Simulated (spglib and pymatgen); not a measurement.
Dy$_{3}$Ga$_{9}$Pd$_{2}$ in Immm

Space group Immm (No. 71); a = 4.3099 Å, b = 9.4983 Å, c = 12.6244 Å, α = β = γ = 90.00°

```tsv
atom	site	symmetry	x	y	z
Dy	2c	mmm	0.0000	0.0000	0.5000
Dy	4i	mm2	0.0000	0.0000	0.1992
Ga	8l	m..	0.0000	0.2825	0.3616
Ga	8l	m..	0.0000	0.3665	0.1558
Ga	2b	mmm	0.5000	0.0000	0.0000
Pd	4g	m2m	0.0000	0.1833	0.0000
```

Question: Describe the stacking of atomic layers parallel to (110) and the surface mesh of an ideal cut.

Answer: Surface mesh 8.188 Å × 8.188 Å, angle 100.9°, area 65.84 Å². The stacking repeats (up to a lateral shift) every 3.925 Å. Layers (atoms within 0.1 Å grouped), per mesh:

```
layer  height (Å)  atoms  gap to next (Å)
-----  ----------  -----  ---------------
1            0.00     Pd             0.39
2            0.39    Ga2             0.33
3            0.72    Ga2             0.52
4            1.24     Ga             0.52
5            1.77    Ga2             0.33
6            2.10    Ga2             0.39
7            2.49     Pd             0.72
8            3.21    Dy3             0.72
```

Coordinates from mp-1104013 of the Materials Project (computed, not measured). Analysis: spglib and pymatgen, 0.01 Å.
